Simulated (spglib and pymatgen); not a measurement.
Space group Fm-3m (No. 225); a = b = c = 11.379 Å, α = β = γ = 90.00°

```json
[
 {"atom": "Cs", "site": "8c", "symmetry": "-43m", "x": "0.2500", "y": "0.2500", "z": "0.2500"},
 {"atom": "Ag", "site": "4b", "symmetry": "m-3m", "x": "0.5000", "y": "0.5000", "z": "0.5000"},
 {"atom": "Sb", "site": "4a", "symmetry": "m-3m", "x": "0.0000", "y": "0.0000", "z": "0.0000"},
 {"atom": "Br", "site": "24e", "symmetry": "4m.m", "x": "0.0000", "y": "0.0000", "z": "0.2485"}
]
```

Problem. With the formal charges Cs +1, Ag +1, Sb +3, Br -1, give the electrostatic site potentials and the Ewald energy per formula unit.

Solution. Ewald energy -67.37 eV per Cs2AgSbBr6 (-6500 kJ/mol). Potentials: Cs (8c) -6.82 V, Ag (4b) -11.10 V, Sb (4a) -20.23 V, Br (24e) 8.22 V (zero of potential: the cell average). This is the point-charge term alone, without repulsion, polarisation or covalency.

Coordinates from mp-1112943 of the Materials Project (computed, not measured). Analysis: spglib and pymatgen, 0.01 Å.
